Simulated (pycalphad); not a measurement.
Source of the numbers: pycalphad with the COST 507 light-alloy database (1999); pressure 1 atm. The database dates from 1999; later assessments differ in places, in temperatures and in the compounds included. Diffusion is slow at the low end, where real alloys seldom reach equilibrium.

Task: How does the equilibrium phase assembly of Zn-11.71Mg (wt.%) change on cooling from 877 °C to 77 °C?

Result: 
| T (°C) | phases above | phases below |
|---|---|---|
| 577.9 | LIQUID | LAVES_C14 + LIQUID |
| 381.3 | LAVES_C14 + LIQUID | LAVES_C14 + MG2ZN11 |
Changes were sought between steps of 25 K, so a narrower field can be missed.

Database names, with the compositions (at.%) that they take in these runs: LAVES_C14: Zn 67 Mg 33; MG2ZN11: Zn 85 Mg 15.
